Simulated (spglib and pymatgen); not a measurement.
Film: Ho2Au, Pnma (No. 62), a = 7.0511 Å, b = 4.9213 Å, c = 8.8233 Å, α = β = γ = 90.00°.

Substrate: GaAs, F-43m (No. 216), a = b = c = 5.7502 Å, α = β = γ = 90.00°; face (110).

**Question.** How well do low-index faces of Ho2Au match GaAs (110)? Give a small common cell within about 3 % in length and 1 % in angle.

**Answer.** This is not unique; one that fits is lattice matching after Zur and McGill, cells up to 250 Å², about 3 % in length and 1 % in angle, strain as put on the film; geometry alone, chemistry at the interface ignored.

```
film face  film meshes  substrate meshes  area (Å²)  side 1 (Å)  side 2 (Å)  angle (°)  strain 1 (%)  strain 2 (%)
---------  -----------  ----------------  ---------  ----------  ----------  ---------  ------------  ------------
(100)             none                 –          –           –           –          –             –             –
(010)             none                 –          –           –           –          –             –             –
(001)                2                 3       70.1        7.04        9.96       90.0          -0.1          +1.2
(110)             none                 –          –           –           –          –             –             –
```

GaAs: Structure: Materials Project mp-2534, relaxed with DFT.

Structure: Materials Project mp-30385, relaxed with DFT. (spglib and pymatgen; tolerance 0.01 Å.)
